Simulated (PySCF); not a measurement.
Gas-phase reaction: 2 (CH₃)₂S + 4 C₃H₇ (i-propyl) → S₂ + 4 C₄H₁₀ (isobutane)

Method: PySCF energies plus ideal-gas RRHO corrections (1 bar). † marks an energy on the PBE0/def2-TZVP geometry and frequencies. MP2 freezes the core. Open shells (unrestricted): C₃H₇ (i-propyl) (multiplicity 2), S₂ (multiplicity 3); the rest are closed-shell singlets. B3LYP is the form with VWN-RPA correlation. MP2 isn't extrapolated to the basis-set limit.

MP2/def2-SVP† gives ΔH°(298 K) = -760 kJ.

### Question
What do PBE/def2-TZVP†, LDA/def2-TZVP†, B3LYP/def2-TZVP† give?

### Answer
PBE/def2-TZVP†: -623 kJ; LDA/def2-TZVP†: -736 kJ; B3LYP/def2-TZVP†: -607 kJ. For scale, ΔH°(298 K) is -760 kJ at this level, -667 kJ at ωB97M-V/def2-TZVP†, and runs from -917 to -471 kJ over the 18 levels computed.
